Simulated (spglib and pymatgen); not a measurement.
Total pair distribution g(r) of the ideal crystal, all pairs weighted alike, broadened by a Gaussian of σ = 0.08 Å:

```
r (Å) | g(r)
      2.6 |  0.00
      2.7 | # 0.16
      2.8 | ####### 1.26
      2.9 | ############### 2.84
      3.0 | ######################## 4.67
      3.1 | ############################## 5.82
      3.2 | ############## 2.74
      3.3 | #### 0.86
      3.4 | ### 0.64
      3.5 | # 0.15
      3.6 |  0.01
      3.7 |  0.00
      3.8 |  0.04
      3.9 | ### 0.63
      4.0 | ########### 2.22
      4.1 | ######### 1.78
      4.2 | ## 0.33
      4.3 |  0.02
      4.4 |  0.00
      4.5 |  0.01
      4.6 | # 0.12
      4.7 | ### 0.59
      4.8 | ### 0.63
      4.9 | #### 0.70
      5.0 | ############ 2.29
      5.1 | ################# 3.21
      5.2 | ######### 1.79
      5.3 | ## 0.38
      5.4 | #### 0.84
      5.5 | ########### 2.08
      5.6 | ###### 1.18
      5.7 | # 0.27
      5.8 | ## 0.46
      5.9 | ### 0.52
      6.0 | ##### 0.93
```

Question: Pick the candidate that matches the pair distribution.
(A) RbCd13, Fm-3c (No. 226), a = b = c = 13.9002 Å, α = β = γ = 90.00°
(B) CdI2, R3m, hexagonal axes (No. 160), a = b = 4.2906 Å, c = 131.0520 Å, α = β = 90.00°, γ = 120.00°
(C) CdI2, P-3m1 (No. 164), a = b = 4.2893 Å, c = 42.9043 Å, α = β = 90.00°, γ = 120.00°
(D) Rb2Te3, Pnma (No. 62), a = 16.2468 Å, b = 10.7527 Å, c = 4.7923 Å, α = β = γ = 90.00°

Answer: A, RbCd13, Fm-3c (No. 226), a = b = c = 13.9002 Å, α = β = γ = 90.00°

Other candidates: Rb2Te3, DFT-relaxed, Materials Project mp-2095; CdI2, DFT-relaxed, Materials Project mp-567442; CdI2, DFT-relaxed, Materials Project mp-1188728.

Structure: Materials Project mp-1040, relaxed with DFT. By spglib and pymatgen, symprec 0.01 Å.
